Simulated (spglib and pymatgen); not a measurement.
BaB₆ in Pm-3m

```cif
data_B6Ba
_chemical_formula_sum 'Ba1 B6'
_space_group_name_H-M_alt 'Pm-3m'
_space_group_IT_number 221
_space_group_name_Hall '-P 4 2 3'
_cell_length_a 4.27641
_cell_length_b 4.27641
_cell_length_c 4.27641
_cell_angle_alpha 90.000
_cell_angle_beta 90.000
_cell_angle_gamma 90.000
loop_
_atom_site_label
_atom_site_type_symbol
_atom_site_symmetry_multiplicity
_atom_site_Wyckoff_symbol
_atom_site_fract_x
_atom_site_fract_y
_atom_site_fract_z
_atom_site_occupancy
Ba1 Ba 1 a 0.00000 0.00000 0.00000 1
B1 B 6 f 0.20566 0.50000 0.50000 1
```

### Question
How many optical modes are there at Γ, of which symmetry, and which show in IR and Raman spectra?

### Answer
Point group m-3m, 7 atoms in the primitive cell, 21 modes. Γ = A1g + Eg + T1g + T2g + 3T1u + T2u. Acoustic: T1u. IR active: 2T1u. Raman active: A1g + Eg + T2g. Silent: T1g + T2u. (Labels as in phonopy's character tables, standard setting.)

Structure: Materials Project mp-954, relaxed with DFT. (spglib and pymatgen; tolerance 0.01 Å.)
